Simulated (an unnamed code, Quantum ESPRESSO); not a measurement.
# Where does added charge sit? 12 sheets against an electrode

A charged slab and an electrode form a capacitor. How far does its effective gap ε₀/C fall short of the distance from the top atoms?

How it was computed: Quantum ESPRESSO 7.5, ESM with bc3: vacuum below, a metal electrode at the cell's upper end. Ions are fixed where the unnamed code (PAW) or pw.x relaxed them, under PBE, with D3(BJ) for stacks. Runs without a † are unpolarised. C comes from the runs at the smallest and the largest positive charge, about 1.5 and 6×10¹³ e per cm² of the starting cell (electrons removed).

The runs side by side:

| system | level | top atoms to electrode (Å) | C (µF/cm²) | ε₀/C (Å) | shortfall (Å) | shift of the far face's level (eV) | PBE gap of the neutral sheet, from the relaxation run (eV) |
| --- | --- | --- | --- | --- | --- | --- | --- |
| 1T-TiS2, 1 layer | LDA, GBRV ultrasoft | 7.14 | 1.37 | 6.47 | 0.67 | +0.22 | none |
| 2H-WS2, 2 layers, AB stacking | PBE, GBRV ultrasoft | 5.52 | 1.81 | 4.88 | 0.64 | +0.03 | 1.36 |
| 2H-MoS2, 2 layers, AB stacking | LDA, GBRV ultrasoft | 5.35 | 1.88 | 4.72 | 0.63 | +0.04 | 1.17 |
| 1T-ZnCl2, 1 layer | LDA, GBRV ultrasoft | 5.94 | 1.66 | 5.33 | 0.60 | +0.03 | 4.47 |
| 1T-ZrSSe, 1 layer | PBE, GBRV ultrasoft | 7.14 | 1.35 | 6.55 | 0.58 | +0.18 | 0.74 |
| graphene, 2 layers, AB stacking | PBE, GBRV ultrasoft | 4.95 | 2.03 | 4.37 | 0.58 | +0.15 | none |
| 2H-TiCl2, 1 layer | PBE, GBRV ultrasoft | 6.08 | 1.61 | 5.50 | 0.57 | +0.08 | 0.94 |
| Y2NO2 MXene, 1 layer | PBE, GBRV ultrasoft | 6.37 | 1.52 | 5.83 | 0.54 | −0.02 | none |
| 2H-TaOSe, 1 layer | PBE, GBRV ultrasoft | 7.18 | 1.33 | 6.65 | 0.53 | 0.00 | none |
| 1T-GeCl2, 1 layer | PBE, GBRV ultrasoft | 4.82 | 2.06 | 4.30 | 0.52 | +0.04 | 2.62 |
| 2H-TaOS, 1 layer | PBE, GBRV ultrasoft | 6.17 | 1.57 | 5.66 | 0.51 | 0.00 | none |
| 1T-SrCl2, 1 layer | PBE, GBRV ultrasoft | 5.34 | 1.83 | 4.83 | 0.50 | −0.05 | 5.76 |

**Answer.** The shortfall runs from 0.67 Å (1T-TiS2, 1 layer) to 0.50 Å (1T-SrCl2, 1 layer). On 9 of 12 the far face's level moves by under 0.08 eV; in a sheet this can come from band filling and the drop across the sheet cancelling. On 3 the far level rises by over 0.08 eV as electrons leave, the Fermi level sinking through the slab's own states; that quantum capacitance in series shortens the shortfall. By hand, for the first row: C = (0.0604 − 0.0151) e / (10.108 Å² × 5.248 V) × 1602 = 1.37 µF/cm², and 8.854/1.37 = 6.47 Å.

What the numbers leave out: C was taken on the side of removed electrons; at zero charge the shortfall can differ. Many sheets are model structures, and meshes resolve small carrier pockets only roughly. Rows were grouped by the size of the shortfall, and levels differ between them. Of 226 systems run, those whose charged runs converged are listed in this or a sister table.

Wall times in the study that this comes from, which may hold more runs than are used here, on shared hosts:

| program | run | level | formula | atoms | k-mesh | cutoff | hardware | runs | wall time |
| --- | --- | --- | --- | --- | --- | --- | --- | --- | --- |
| unnamed code | cell relaxation | PBE | various | 3 to 5 | 12×12×1 | 420 eV | 4 threads of Arm Neoverse V2 | 7 | 6 to 17 s each |
| unnamed code | cell relaxation | PBE-D3(BJ) | WS2 | 6 | 12×12×1 | 420 eV | 4 threads of Arm Neoverse V2 | 1 | 24 s |
| unnamed code | cell relaxation | PBE-D3(BJ) | MoS2 | 6 | 12×12×1 | 420 eV | 4 threads of AMD EPYC 9R14 (Zen 4) | 1 | 19 s |
| unnamed code | cell relaxation | PBE | ZrSeS; TaSeO | 3 | 12×12×1 | 420 eV | 4 threads of Arm Neoverse V1 | 2 | 12 to 13 s each |
| unnamed code | cell relaxation | PBE-D3(BJ) | C | 4 | 12×12×1 | 420 eV | 4 threads of Intel Xeon Platinum 8488C (Sapphire Rapids) | 1 | 4.3 s |
